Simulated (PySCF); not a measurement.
Gas-phase reaction: 2 Si₂H₅ + C₂H₆ ⇌ 4 SiH₃ + C₂H₄

Energies from PySCF, thermal terms from the rigid-rotor harmonic-oscillator model, ideal gas at 1 bar. † marks an energy on the PBE0/def2-TZVP geometry and frequencies; other levels use their own. MP2 freezes the core. Open shells (unrestricted): Si₂H₅ (multiplicity 2), SiH₃ (multiplicity 2); the rest are closed-shell singlets. B3LYP is the form with VWN-RPA correlation. Si₂H₅: computed as isolated molecules; such fragments, hydroxides, amides, oligomers or adducts are transient or little studied in the gas. MP2 isn't extrapolated to the basis-set limit.

PBE/def2-SVP gives ΔH°(298 K) = 473 kJ.

**Question.** What do PBE0/def2-QZVP†, B3LYP/def2-TZVP†, MP2/def2-SVP† give?

**Answer.** PBE0/def2-QZVP†: 474 kJ; B3LYP/def2-TZVP†: 430 kJ; MP2/def2-SVP†: 441 kJ. For scale, ΔH°(298 K) is 473 kJ at this level, 473 kJ at ωB97M-V/def2-TZVP†, and runs from 339 to 545 kJ over the 20 levels computed († marks an energy on the PBE0/def2-TZVP geometry).
